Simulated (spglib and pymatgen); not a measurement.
## Tm5(Ge5Os2)2: a form to analyse

The cell below is in an arbitrary setting: basis, origin, orientation and order of atoms are not standard.

```
CELL_PARAMETERS angstrom
      1.43718    14.18526   -12.56896
     10.04615    -8.73227     3.52457
     -1.79670    11.90785   -14.08214
ATOMIC_POSITIONS crystal
  Ge 0.61508 0.92569 0.20466
  Ge 0.59856 0.94221 0.07397
  Ge 0.89613 0.14464 0.20122
  Ge 0.76229 0.27848 0.83506
  Ge 0.29638 0.74439 0.66975
  Ge 0.61508 0.92569 0.54093
  Ge 0.90950 0.63127 0.26303
  Ge 0.22820 0.81257 0.27202
  Ge 0.76229 0.27848 0.96890
  Ge 0.22820 0.81257 0.13421
  Ge 0.90010 0.14067 0.96231
  Ge 0.62448 0.41629 0.37574
  Ge 0.29638 0.74439 0.53194
  Ge 0.62845 0.41232 0.60274
  Ge 0.62448 0.41629 0.84165
  Ge 0.59856 0.94221 0.72118
  Ge 0.90010 0.14067 0.42822
  Ge 0.92602 0.61475 0.72999
  Ge 0.92602 0.61475 0.08278
  Ge 0.90950 0.63127 0.59930
  Os 0.52884 0.51193 0.38695
  Os 0.03188 0.00889 0.88087
  Os 0.52884 0.51193 0.11736
  Os 0.49270 0.54807 0.68964
  Os 0.03188 0.00889 0.11432
  Os 0.49270 0.54807 0.92309
  Os 0.99574 0.04503 0.41701
  Os 0.99574 0.04503 0.68660
  Tm 0.26229 0.77848 0.40198
  Tm 0.60501 0.93576 0.38790
  Tm 0.91957 0.62120 0.41606
  Tm 0.26229 0.27848 0.57334
  Tm 0.26229 0.27848 0.01842
  Tm 0.02941 0.51136 0.75130
  Tm 0.26229 0.77848 0.90198
  Tm 0.49517 0.04560 0.05266
  Tm 0.26229 0.27848 0.78554
  Tm 0.26229 0.27848 0.23062
```

Question: Determine the space group and list the independent atoms.

Answer: Tetragonal, point group 4/mmm, Pearson symbol tP38; the primitive cell holds 38 atoms. Sites, in one of the equivalent choices of origin:

Space group P4/mbm (No. 127); a = b = 13.1021 Å, c = 4.2349 Å, α = β = γ = 90.00°

```tsv
atom	site	symmetry	x	y	z
Tm	2a	4/m..	0.0000	0.0000	0.0000
Tm	4h	m.2m	0.1714	0.3286	0.5000
Tm	4h	m.2m	0.3836	0.1164	0.5000
Ge	4g	m.2m	0.0669	0.4331	0.0000
Ge	8i	m..	0.1981	0.1641	0.0000
Ge	8j	m..	0.0083	0.1555	0.5000
Os	8i	m..	0.0181	0.2485	0.0000
```

The structure is the DFT-relaxed one (GGA, GGA+U or r2SCAN) of Materials Project entry mp-1198939. By spglib and pymatgen, symprec 0.01 Å.
